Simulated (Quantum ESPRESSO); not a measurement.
## RbAl(MoO4)2: field gradients at the nuclei

```
CELL_PARAMETERS angstrom
      5.65367     0.00000     0.00000
     -2.82684     4.89622     0.00000
      0.00000     0.00000     7.47600
ATOMIC_POSITIONS crystal
  Rb 0.00000 0.00000 0.00000
  Al 0.00000 0.00000 0.50000
  Mo 0.33333 0.66667 0.27500
  Mo 0.66667 0.33333 0.72500
  O  0.15769 0.84231 0.34947
  O  0.84231 0.15769 0.65053
  O  0.15769 0.31538 0.34947
  O  0.84231 0.68462 0.65053
  O  0.68462 0.84231 0.34947
  O  0.31538 0.15769 0.65053
  O  0.33333 0.66667 0.04090
  O  0.66667 0.33333 0.95910
```
Geometry: a computed entry of the Materials Project; it was not checked against measured cells. It is RbAl(MoO4)2 in P-3m1; whether this form has been observed was not checked. Stability against distortions was not tested. Forces on the atoms reach 0.93 eV/Å at this level. The run has no spin polarisation.

Principal values are ordered |Vxx| ≤ |Vyy| ≤ |Vzz|, η = (Vxx − Vyy)/Vzz, and C_Q = eQVzz/h is given by its size. Cores are frozen. Against all-electron runs on small test molecules, this scheme's |Vzz| missed by +6 % on Mo, −2 to +6 % on O. Rb had no test against all-electron runs.

Quadrupole moments taken as inputs (sizes, barn, from the tables of PySCF and pymatgen): ⁸⁵Rb 0.276, ²⁷Al 0.1466, ⁹⁵Mo 0.022, ¹⁷O 0.0256.

**Question.** What do the calculations give at each independent site (field gradients by PBE PAW (JTH datasets; density from pw.x of a modified build of Quantum ESPRESSO, gradients reconstructed from it by a script), 22.5 Ha, k-mesh 5×5×3 through Γ)?

**Answer.** 
```tsv
site	site symmetry	Vzz (10²¹ V/m²)	η_Q	∣C_Q∣ (MHz)
Rb (atom 1)	-3m	-4.16	0.00	27.8 (⁸⁵Rb)
Al (atom 2)	-3m	under 0.2	–	under 0.69 (²⁷Al)
Mo (atoms 3, 4)	3m	2.95	0.00	1.57 (⁹⁵Mo)
O1 (atoms 5, 6, 7, 8, 9, 10)	m	4.19	0.38	2.59 (¹⁷O)
O2 (atoms 11, 12)	3m	1.13	0.00	0.70 (¹⁷O)
```
